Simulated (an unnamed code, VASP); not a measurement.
## Cross-check of H2C9 (armchair C ribbon N=9 H edges) between VASP and the unnamed code

Aim: how closely do two programs agree when they are given the same cell, functional and k mesh? Of the first pair: The structure shown is the start of the unnamed-code relaxation below; VASP solves that cell, so the two are compared at the walk's first step.

Method: plane waves, with VASP 6.6.1 beside it; PBE, in the unnamed code.

## (1) Set-up

The cell holds 22 atoms: 18 C and 4 H. Cell: a = 18.691 Å, b = 7.000 Å, c = 4.260 Å, α = 90.0°, β = 90.0°, γ = 90.0°. Vacuum lies along a and b. The structure's axis is c.

## (2) the unnamed code: relaxation, PBE

The unnamed code runs on its default PAW (the set named soft_2) files.

The two programs are compared at the cell with which this relaxation starts, whose forces are those of its first step.

File input.yaml:

```yaml
crystal:
  lattice:
    - [18.691, 0.0, 0.0]
    - [0.0, 7.0, 0.0]
    - [0.0, 0.0, 4.26]
  atoms:
    - { symbol: C, position: [0.236833084, 0.5, 0.0] }
    - { symbol: C, position: [0.368421129, 0.5, 0.0] }
    - { symbol: C, position: [0.500009174, 0.5, 0.0] }
    - { symbol: C, position: [0.631597219, 0.5, 0.0] }
    - { symbol: C, position: [0.763185264, 0.5, 0.0] }
    - { symbol: C, position: [0.236833084, 0.5, 0.333333333] }
    - { symbol: C, position: [0.368421129, 0.5, 0.333333333] }
    - { symbol: C, position: [0.500009174, 0.5, 0.333333333] }
    - { symbol: C, position: [0.631597219, 0.5, 0.333333333] }
    - { symbol: C, position: [0.763185264, 0.5, 0.333333333] }
    - { symbol: H, position: [0.187255899, 0.5, 0.458920188] }
    - { symbol: H, position: [0.81276245, 0.5, 0.458920188] }
    - { symbol: C, position: [0.302627107, 0.5, 0.5] }
    - { symbol: C, position: [0.434215152, 0.5, 0.5] }
    - { symbol: C, position: [0.565803197, 0.5, 0.5] }
    - { symbol: C, position: [0.697391242, 0.5, 0.5] }
    - { symbol: C, position: [0.302627107, 0.5, 0.833333333] }
    - { symbol: C, position: [0.434215152, 0.5, 0.833333333] }
    - { symbol: C, position: [0.565803197, 0.5, 0.833333333] }
    - { symbol: C, position: [0.697391242, 0.5, 0.833333333] }
    - { symbol: H, position: [0.187255899, 0.5, 0.874413146] }
    - { symbol: H, position: [0.81276245, 0.5, 0.874413146] }
kpoints:
  mp_grid: { grid: [1, 1, 19] }
scf:
  occupations: { method: fermi_dirac, width: 0.05 }
hamiltonian:
  xc: pbe
relax:
  cell: { fix: [a, b, alpha, beta, gamma] }
  max_steps: 45
  f_tol: 0.03
```

The run is started by

```
$ dft run input.yaml --threads 4 --pin off --max-ram 16384MiB --backend cpu --events-out ev --progress --plain --runs-dir out
```

Numbers of over 12 decimals in the logs are rounded to 6 here.

Log:

```text
Engine: dft, aarch64-unknown-linux-gnu
Pseudopotentials: kind: paw
Pseudopotential: C, paw, valence charge 4, recommended cutoff 420 eV (normal), C.paw
Pseudopotential: H, paw, valence charge 1, recommended cutoff 420 eV (normal), H.paw
Functional definition: PBE
  parameter kappa = 0.804
  parameter beta = 0.066725
  exchange = pbe_x(kappa = kappa, mu = beta*pi^2/3)
  correlation = pbe_c(beta = beta)
Crystal: 22 atoms, lattice volume = 557.366 Å³
Basis set: ecut = 420 eV, 10891 PW (Γ), exchange–correlation on 250×96×60 points (8 copies of the dense FFT grid, shifted against one another)
Bands: 60, of which v1, the nominal top of the filled ones, is band 38 counted from 1 (37 counted from 0)
Symmetry: 8 space group operations
Space group: Pmmm (ITA 47), of the structure as read, at distance tolerance 8.2e-5 Å
k-points: 10 of 19
Non-local potential: C, projectors of the file, l = 0: 2, l = 1: 2, l = 2: 1
Non-local potential: H, projectors of the file, l = 0: 2, l = 1: 1
PAW form: soft (Blöchl's): semilocal exchange-correlation on the pseudo side does not see the compensation charge
PAW one-centre angular grid: C, 110 points (default); XC on 64 Gauss nodes
PAW one-centre angular grid: H, 110 points (default); XC on 64 Gauss nodes
Initial density: superposition of atomic densities (neutral atoms: chi_scale 0, normalization atom), corrected by the library's trained network
Initial wavefunctions: pseudopotential atomic-orbital guess
Functional: x = pbe(κ = 0.804, μ = 0.219515), c = pbe(β = 0.066725)
SCF iter   1: F=—  HF=-4579.983556 eV  |F-HF|=—  |Δ(HF+E_count)|=         —  Δρ=2.54e-3  dr2=1.29e-1  ethr=1.77e-3  ⟨swp⟩=10.3  Hψ=3613  notcnv=0  defer=102
preconditioner: auto → Resta (q_TF=auto, 1.957 Å⁻¹)  ε∞=1.9  [insulator: Δε(μ)=0.681 eV  Ē_g=14.242 eV  σ=0.050 eV  W_gap=1.00  n_scr=76 (ndim 8)  ℏωp=13.7 eV  f_vac=0.613  D(μ)=0.00/eV (n_scr^D=0)  ε∞_Penn≈1.9  vacuum switching on, ρ_ref=1.5e-2 e/Å³]
SCF iter   2: F=—  HF=-4579.961336 eV  |F-HF|=—  |Δ(HF+E_count)|=   2.22e-2  Δρ=2.05e-3  dr2=5.21e-2  ethr=1.69e-4  ⟨swp⟩=2.3  Hψ=982  notcnv=0  defer=144
SCF iter   3: F=—  HF=-4579.953437 eV  |F-HF|=—  |Δ(HF+E_count)|=   7.90e-3  Δρ=9.41e-4  dr2=6.74e-3  ethr=6.86e-5  ⟨swp⟩=2.0  Hψ=745  notcnv=0  defer=144
SCF iter   4: F=—  HF=-4579.953475 eV  |F-HF|=—  |Δ(HF+E_count)|=   3.85e-5  Δρ=3.48e-4  dr2=7.82e-4  ethr=8.87e-6  ⟨swp⟩=2.3  Hψ=838  notcnv=0  defer=144
SCF iter   5: F=—  HF=-4579.954080 eV  |F-HF|=—  |Δ(HF+E_count)|=   6.05e-4  Δρ=9.55e-5  dr2=4.34e-5  ethr=1.03e-6  ⟨swp⟩=2.2  Hψ=846  notcnv=0  defer=144
SCF iter   6: F=—  HF=-4579.954079 eV  |F-HF|=—  |Δ(HF+E_count)|=   1.37e-6  Δρ=3.05e-5  dr2=4.02e-6  ethr=5.71e-8  ⟨swp⟩=2.2  Hψ=962  notcnv=0  defer=144
SCF iter   7: F=—  HF=-4579.954079 eV  |F-HF|=—  |Δ(HF+E_count)|=   7.49e-7  Δρ=6.74e-6  dr2=2.72e-7  ethr=5.29e-9  ⟨swp⟩=2.2  Hψ=775  notcnv=0  defer=144
SCF iter   8: F=-4579.954080 eV  HF=-4579.954079 eV  |F-HF|=7.04e-8  |Δ(HF+E_count)|=   1.16e-7  Δρ=2.64e-6  dr2=2.86e-8  ethr=1.32e-10  ⟨swp⟩=5.0  Hψ=1974  notcnv=0
SCF 1 converged in 8 iterations: F = -4579.954080 eV  dr2 = 2.86e-8
  greatest PAW one-centre occupation: 0.674 electrons in one spin orbital (limit 2), on the C atom at site 8 (counted from 0), in its partial waves of l = 0
relax step   1: F+E_penalty+E_count = -4579.95407955 eV  Δ(F+E_penalty+E_count) = +0.000e0 eV  max|allowed force component| = 2.291e0 eV/Å  Δτ_max = 0.0000 Å  P = +0.562 GPa  Ω = 557.366 Å³  fix = [a, b, alpha, beta, gamma]  reactions: a +0.355, b +0.105 GPa  (8 SCF iters, dr2 threshold 1.00e-7 eV, accepted)
[...]
relax step   3: F+E_penalty+E_count = -4580.17352985 eV  Δ(F+E_penalty+E_count) = -1.739e-2 eV  max|allowed force component| = 7.109e-2 eV/Å  Δτ_max = 0.0143 Å  P = +0.066 GPa  Ω = 562.072 Å³  energy of the carried Pulay correction = -5.003e-3 eV  fix = [a, b, alpha, beta, gamma]  reactions: a -0.024, b +0.094 GPa  (6 SCF iters, dr2 threshold 2.20e-6 eV, accepted)
[...]
relax step   4: F+E_penalty+E_count = -4580.17369968 eV  Δ(F+E_penalty+E_count) = -1.698e-4 eV  max|allowed force component| = 2.266e-2 eV/Å  Δτ_max = 0.0017 Å  P = +0.027 GPa  Ω = 562.227 Å³  energy of the carried Pulay correction = -5.167e-3 eV  fix = [a, b, alpha, beta, gamma]  reactions: a -0.012, b +0.094 GPa  (5 SCF iters, dr2 threshold 3.16e-7 eV, accepted)
[...]
relax step   5: F+E_penalty+E_count = -4580.17879119 eV  Δ(F+E_penalty+E_count) = -5.092e-3 eV  max|allowed force component| = 2.344e-2 eV/Å  Δτ_max = 0.0000 Å  P = +0.039 GPa  Ω = 562.227 Å³  fix = [a, b, alpha, beta, gamma]  reactions: a -0.015, b +0.117 GPa  stress off target by 1.41e-2 GPa on what of the cell is left free  SCF on the basis re-selected at this cell (its energy is not comparable with the rows above)  (6 SCF iters)
basis re-selected at this cell: Δ(F+E_penalty+E_count) = -5.092e-3 eV, ΔP = +0.012 GPa vs the last step (what re-selecting the basis moved, of the pressure what is left beyond the Pulay correction that the steps carried, after the strain that the cell walked since its last selection, with what the two solves' SCF thresholds leave and, on support functions, any second-order correction that the steps lacked; it is no m [...]
SCF converged after 6 iterations
Free energy (F): -4580.178791 eV
Harris-Foulkes:  -4580.178791 eV  (|F-HF|=4.38e-9)
Internal energy: -4580.178752 eV  (E = F + TS)
E sigma→0 (E₀):  -4580.178772 eV
Entropy (-TS):   -0.000039 eV (-0.002 meV/atom)
Fermi energy:    -0.681541 eV
--- Per-component energies (eV) ---
  E_band       = -728.722637
  E_kinetic    = 1687.033160
  E_local      = -15627.896842  (includes V_loc(G=0)·N_el)
  E_nonlocal   = 498.385826
  E_hartree    = 6976.108713
  E_xc         = -898.156988
  E_vxc        = -1113.377169  (∫ρ·V_xc dr)
  E_paw        = -1790.316090  (= ΣΔE_a)
  E_vpaw       = -125.079457  (= ΣTr[D̂ρ^β])
  E_aug_tail   = -0.005425  (compensation charges beyond the density's cutoff)
  E_ewald      = 4574.668893
  E_smearing   = -0.000039  (= −TS)
  E_closure    = -0.000000  (closes the sum)
  Σ components = -4580.178791   (vs F -4580.178791, Δ=0.00e0)
--- Forces (eV/Å), atoms counted from 1 ---
  atom   1  C     -0.00192435     0.00000000    -0.00343174
  atom   2  C     -0.00822899    -0.00000000    -0.00665326
  atom   3  C      0.00000000     0.00000000    -0.02233166
  atom   4  C      0.00822899    -0.00000000    -0.00665326
  atom   5  C      0.00192435     0.00000000    -0.00343174
  atom   6  C     -0.00192435     0.00000000     0.00343174
  atom   7  C     -0.00822899    -0.00000000     0.00665326
  atom   8  C      0.00000000     0.00000000     0.02233166
  atom   9  C      0.00822899    -0.00000000     0.00665326
  atom  10  C      0.00192435     0.00000000     0.00343174
  atom  11  H      0.00404035    -0.00000000     0.00077687
  atom  12  H     -0.00404035    -0.00000000     0.00077687
  atom  13  C      0.00159814     0.00000000    -0.02343743
  atom  14  C      0.00899957     0.00000000    -0.00771992
  atom  15  C     -0.00899957     0.00000000    -0.00771992
  atom  16  C     -0.00159814     0.00000000    -0.02343743
  atom  17  C      0.00159814     0.00000000     0.02343743
  atom  18  C      0.00899957     0.00000000     0.00771992
  atom  19  C     -0.00899957     0.00000000     0.00771992
  atom  20  C     -0.00159814     0.00000000     0.02343743
  atom  21  H      0.00404035     0.00000000    -0.00077687
  atom  22  H     -0.00404035     0.00000000    -0.00077687
  max |Σ_I F_I| component: 3.90e-18 eV/Å
--- Stress (GPa, compression-positive) ---
       -0.014664       0.000000       0.000000
        0.000000       0.117065       0.000000
        0.000000       0.000000       0.014068
  P = ⅓ Tr σ = 0.0388 GPa (0.388 kbar)
--- Relaxed structure (4 steps of the walk, 4 accepted, 1 SCFs on fresh bases) ---
  F+E_penalty+E_count = -4580.17879119 eV   max|allowed force component| = 2.344e-2 eV/Å   (the final SCF, on the basis selected at the relaxed cell)
  cell:  # Å, volume = 562.2270 Å³
    - [18.691, 0.0, 0.0]
    - [0.0, 7.0, 0.0]
    - [0.0, 0.0, 4.297156]
  atoms:
    - { symbol: C, position: [0.237912, 0.5, 0.00690438] }
    - { symbol: C, position: [0.367996, 0.5, 8.553426907605824e-5] }
    - { symbol: C, position: [0.5, 0.5, -0.00066706] }
    - { symbol: C, position: [0.632004, 0.5, 8.553426907605823e-5] }
    - { symbol: C, position: [0.762088, 0.5, 0.00690438] }
    - { symbol: C, position: [0.237912, 0.5, 0.326429] }
    - { symbol: C, position: [0.367996, 0.5, 0.333248] }
    - { symbol: C, position: [0.5, 0.5, 0.334000] }
    - { symbol: C, position: [0.632004, 0.5, 0.333248] }
    - { symbol: C, position: [0.762088, 0.5, 0.326429] }
    - { symbol: H, position: [0.186618, 0.5, 0.445960] }
    - { symbol: H, position: [0.813382, 0.5, 0.445960] }
    - { symbol: C, position: [0.302220, 0.5, 0.498676] }
    - { symbol: C, position: [0.434274, 0.5, 0.500611] }
    - { symbol: C, position: [0.565726, 0.5, 0.500611] }
    - { symbol: C, position: [0.697780, 0.5, 0.498676] }
    - { symbol: C, position: [0.302220, 0.5, 0.834657] }
    - { symbol: C, position: [0.434274, 0.5, 0.832723] }
    - { symbol: C, position: [0.565726, 0.5, 0.832723] }
    - { symbol: C, position: [0.697780, 0.5, 0.834657] }
    - { symbol: H, position: [0.186618, 0.5, 0.887374] }
    - { symbol: H, position: [0.813382, 0.5, 0.887374] }
```

Elapsed: 30 s, on 4 threads of Arm Neoverse V1, shared host; peak memory 1.2 GiB.

Reading the cycles: dr2 is the Hartree energy of the density residual (eV), the measure of convergence; HF is the Harris–Foulkes estimate of the energy, which meets the free energy F at convergence.

(Part 1 of 2 ends here.)

[Lines on the potential files, build, host, timing and source positions are cut from VASP's logs without a mark.]

[Logs are printed without paths, hosts, clocks, repeated set-up lines and the standing remarks that a program may print on its own settings, such as how far it seeks lower states.]

[Hosts, paths, dates, database ids (printed as entryN), source tags and the programs' standing remarks are cut or masked in the printed files.]

[VASP runs that did not converge can be left out without a line of their own.]
